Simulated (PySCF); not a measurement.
Gas-phase reaction: SnS + 4 O → SnO + SO₃

Computed with PySCF and rigid-rotor harmonic-oscillator thermochemistry at 1 bar. † marks an energy on the PBE0/def2-TZVP geometry and frequencies. MP2 and CCSD(T) freeze the core. Open shells (unrestricted): O (multiplicity 3); the rest are closed-shell singlets. Spin-orbit splitting is ignored; it lowers the true energy and changes the entropy of O. Sn: scalar-relativistic def2 core potential, no spin-orbit coupling. MP2 isn't extrapolated to the basis-set limit. CCSD(T) isn't extrapolated to the basis-set limit. Warning, large T1 diagnostic: SnO, SnS (CCSD(T)/def2-SVP†).

LDA/def2-TZVP† gives ΔH°(298 K) = -1980 kJ.

Q: What do CCSD(T)/def2-SVP†, MP2/def2-SVP†, MP2/def2-TZVPP† give?

A: CCSD(T)/def2-SVP†: -1097 kJ; MP2/def2-SVP†: -1269 kJ; MP2/def2-TZVPP†: -1570 kJ. For scale, ΔH°(298 K) is -1980 kJ at this level, -1453 kJ at ωB97M-V/def2-TZVP†, and runs from -2873 to -476 kJ over the 18 levels computed.
